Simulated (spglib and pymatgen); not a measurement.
Space group F-43m (No. 216); a = b = c = 7.9752 Å, α = β = γ = 90.00°

```tsv
atom	site	symmetry	x	y	z
Pr	4a	-43m	0.0000	0.0000	0.0000
Gd	4d	-43m	0.7500	0.7500	0.7500
Al	16e	.3m	0.3751	0.3751	0.3751
```

The cell is strained by -2 % along [110]; perpendicular directions and fractional coordinates are kept.

Question: What space group results, and how do the sites split?

Answer: Orthorhombic, point group mm2 (order 4, from 24), Pearson symbol oI12. Sites in one of the equivalent settings:

Space group Imm2 (No. 44); a = 5.5265 Å, b = 5.6393 Å, c = 7.9752 Å, α = β = γ = 90.00°

```
atom  site  symmetry       x       y       z
----  ----  --------  ------  ------  ------
Pr      2a       mm2  0.0000  0.0000  0.0000
Gd      2b       mm2  0.0000  0.5000  0.2500
Al      4d       m..  0.0000  0.2497  0.6249
Al      4c       .m.  0.2497  0.0000  0.3751
```

The structure is the DFT-relaxed one (GGA, GGA+U or r2SCAN) of Materials Project entry mp-1220015. Worked out with spglib and pymatgen to 0.01 Å.
